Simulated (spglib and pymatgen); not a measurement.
A powder of K₂LiCoF₆ is cubic.

Simulated powder pattern, Fe Kα, λ = 1.93735 Å (kinematic, ideal powder, no thermal factors, no anomalous dispersion; the 18 strongest lines at most, above 1 %, up to 2θ = 90°):

```tsv
2θ (°)	I/Imax (%)
24.06	83
27.85	7.1
39.79	100
47.03	31
49.26	50
57.53	95
63.26	9.3
65.10	2.5
72.23	34
77.39	13
85.78	54
```

What lattice and cell parameters give these lines?

With 1/d² = (h² + k² + l²)/a², the values of sin²θ stand in the ratios 3 : 4 : 8 : 11 : 12 : 16 : 19 : 20 : 24 : 27 : 32. Centring F, a = b = c = 8.051 Å, α = β = γ = 90.00°. Lines: 24.06° (111), 27.85° (200), 39.79° (220), 47.03° (311), 49.26° (222), 57.53° (400), 63.26° (331), 65.10° (420), 72.23° (422), 77.39° (511)+(333), 85.78° (440). The structure behind the pattern has space group Fm-3m (No. 225); the lines alone need not fix it.

The structure is the DFT-relaxed one (GGA, GGA+U or r2SCAN) of Materials Project entry mp-1111150. (spglib and pymatgen; tolerance 0.01 Å.)
